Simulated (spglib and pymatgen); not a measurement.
**Tb(CuGe)2: a form to analyse**

```
CELL_PARAMETERS angstrom
     -2.01604     2.01604     5.12526
      2.01604    -2.01604     5.12526
      2.01604     2.01604    -5.12526
ATOMIC_POSITIONS crystal
  Tb 0.00000 0.00000 0.00000
  Cu 0.75000 0.25000 0.50000
  Cu 0.25000 0.75000 0.50000
  Ge 0.61962 0.61962 0.00000
  Ge 0.38038 0.38038 0.00000
```

**Question.** Convert this structure to an XYZ file.

**Answer.** 
```xyz
5
Lattice="-2.0160 2.0160 5.1253 2.0160 -2.0160 5.1253 2.0160 2.0160 -5.1253" Properties=species:S:1:pos:R:3 pbc="T T T"
Tb     0.0000     0.0000     0.0000
Cu     0.0000     2.0160     2.5626
Cu     2.0160     0.0000     2.5626
Ge     0.0000     0.0000     6.3514
Ge     0.0000     0.0000     3.8991
```

Structure: Materials Project mp-4521, relaxed with DFT. Worked out with spglib and pymatgen to 0.01 Å.
